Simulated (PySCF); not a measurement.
Ligand exchange on a metal centre used in film growth or etching (Ta F-CH3). Isolated molecules, 0 K electronic values unless said otherwise.

Quantity: redistribution energy (mixed species minus the weighted end members), in eV.

A: 4 of 5 F replaced by CH3: [Ta(F)(CH3)4]
B: 1 of 5 F replaced by CH3: [Ta(F)4(CH3)]
C: 3 of 5 F replaced by CH3: [Ta(F)2(CH3)3]

Question: Put the candidates in order of redistribution energy (mixed species minus the weighted end members), lowest first, for B3LYP-D3(BJ)/def2-TZVP // PBE-D3(BJ)/def2-SVP (PySCF).

Answer: B (-0.379 eV), C (-0.224 eV), A (-0.120 eV)
